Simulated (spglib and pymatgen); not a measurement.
## Na₂MnH₄(SO₅)₂: one structure

An unreduced description of a crystal follows.

```cif
data_H8Mn2Na4O20S4
_chemical_formula_sum 'H8 Mn2 Na4 O20 S4'
_space_group_name_H-M_alt 'P 1'
_space_group_IT_number 1
_cell_length_a 5.58735
_cell_length_b 14.61696
_cell_length_c 14.74041
_cell_angle_alpha 143.544
_cell_angle_beta 83.628
_cell_angle_gamma 67.527
loop_
_space_group_symop_operation_xyz
  'x, y, z'
loop_
_atom_site_label
_atom_site_type_symbol
_atom_site_fract_x
_atom_site_fract_y
_atom_site_fract_z
_atom_site_occupancy
H1 H 0.62619 0.94901 0.42343 1
H2 H 0.92839 0.28301 0.06143 1
H3 H 0.62439 0.08701 0.06143 1
H4 H 0.39139 0.00731 0.83343 1
H5 H 0.56259 0.32531 0.65143 1
H6 H 0.93019 0.14501 0.42343 1
H7 H 0.99199 0.90671 0.83343 1
H8 H 0.16319 0.22471 0.65143 1
Mn1 Mn 0.27729 0.61601 0.74243 1
Mn2 Mn 0.27729 0.11601 0.74243 1
Na1 Na 0.00619 0.14921 0.16093 1
Na2 Na 0.54839 0.08281 0.32393 1
Na3 Na 0.23559 0.41981 0.16093 1
Na4 Na 0.31899 0.81221 0.32393 1
O1 O 0.92529 0.45031 0.74763 1
O2 O 0.42229 0.86911 0.17803 1
O3 O 0.05729 0.73411 0.17803 1
O4 O 0.72819 0.80141 0.97283 1
O5 O 0.82639 0.43061 0.51203 1
O6 O 0.58349 0.29211 0.74763 1
O7 O 0.63819 0.39141 0.97283 1
O8 O 0.13229 0.36291 0.30683 1
O9 O 0.97109 0.93991 0.73723 1
O10 O 0.62929 0.78171 0.73723 1
O11 O 0.40519 0.79651 0.47833 1
O12 O 0.26019 0.82471 0.00653 1
O13 O 0.29439 0.40731 0.47833 1
O14 O 0.20159 0.16711 0.93303 1
O15 O 0.49729 0.49791 0.30683 1
O16 O 0.91639 0.84061 0.51203 1
O17 O 0.35299 0.06491 0.55183 1
O18 O 0.92259 0.94611 0.93303 1
O19 O 0.14939 0.43551 0.00653 1
O20 O 0.63199 0.28591 0.55183 1
S1 S 0.59139 0.72891 0.97093 1
S2 S 0.36019 0.46011 0.97093 1
S3 S 0.96319 0.50311 0.51393 1
S4 S 0.19439 0.77191 0.51393 1
```

Problem. Determine the space group and list the independent atoms.

Solution. Monoclinic, point group 2/m, Pearson symbol mP38; the primitive cell holds 38 atoms. Sites, in one of the equivalent choices of origin:

Space group P2₁/c (No. 14); a = 5.9028 Å, b = 13.5069 Å, c = 5.5873 Å, α = γ = 90.00°, β = 106.09°

```json
[
 {"atom": "Na", "site": "4e", "symmetry": "1", "x": "0.5815", "y": "0.1147", "z": "0.2621"},
 {"atom": "Mn", "site": "2a", "symmetry": "-1", "x": "0.0000", "y": "0.0000", "z": "0.0000"},
 {"atom": "H", "site": "4e", "symmetry": "1", "x": "0.9090", "y": "0.1997", "z": "0.0054"},
 {"atom": "H", "site": "4e", "symmetry": "1", "x": "0.6810", "y": "0.3480", "z": "0.3181"},
 {"atom": "S", "site": "4e", "symmetry": "1", "x": "0.2285", "y": "0.3844", "z": "0.0730"},
 {"atom": "O", "site": "4e", "symmetry": "1", "x": "0.0052", "y": "0.3291", "z": "0.0177"},
 {"atom": "O", "site": "4e", "symmetry": "1", "x": "0.2641", "y": "0.4446", "z": "0.3084"},
 {"atom": "O", "site": "4e", "symmetry": "1", "x": "0.2304", "y": "0.0450", "z": "0.3637"},
 {"atom": "O", "site": "4e", "symmetry": "1", "x": "0.4356", "y": "0.3175", "z": "0.1019"},
 {"atom": "O", "site": "4e", "symmetry": "1", "x": "0.1906", "y": "0.8605", "z": "0.0246"}
]
```

Coordinates from mp-1196197 of the Materials Project (computed, not measured). Analysis: spglib and pymatgen, 0.01 Å.
